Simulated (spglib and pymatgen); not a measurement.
# HfGeRu in P-62m

```cif
data_Ge3Hf3Ru3
_chemical_formula_sum 'Hf3 Ge3 Ru3'
_space_group_name_H-M_alt 'P-62m'
_space_group_IT_number 189
_space_group_name_Hall 'P -6 -2'
_cell_length_a 6.70352
_cell_length_b 6.70352
_cell_length_c 3.73345
_cell_angle_alpha 90.000
_cell_angle_beta 90.000
_cell_angle_gamma 120.000
loop_
_atom_site_label
_atom_site_type_symbol
_atom_site_symmetry_multiplicity
_atom_site_Wyckoff_symbol
_atom_site_fract_x
_atom_site_fract_y
_atom_site_fract_z
_atom_site_occupancy
Hf1 Hf 3 g 0.58414 0.58414 0.50000 1
Ge1 Ge 2 c 0.33333 0.66667 0.00000 1
Ge2 Ge 1 b 0.00000 0.00000 0.50000 1
Ru1 Ru 3 f 0.24628 0.24628 0.00000 1
```

Task: What layers does a cut along (101) meet, and what is the surface unit cell?

Result: Surface mesh 6.704 Å × 7.673 Å, angle 115.9°, area 46.27 Å². The stacking repeats (up to a lateral shift) every 3.140 Å. Layers (atoms within 0.1 Å grouped), per mesh:

```tsv
layer	height (Å)	atoms	gap to next (Å)
1	0.00	Ge Hf	0.52
2	0.52	Ge	0.27
3	0.80	Ru	0.51
4	1.31	Hf	0.26
5	1.57	Ru	0.26
6	1.83	Hf	0.51
7	2.34	Ru	0.27
8	2.62	Ge	0.52
```

Coordinates from mp-1080489 of the Materials Project (computed, not measured). Worked out with spglib and pymatgen to 0.01 Å.
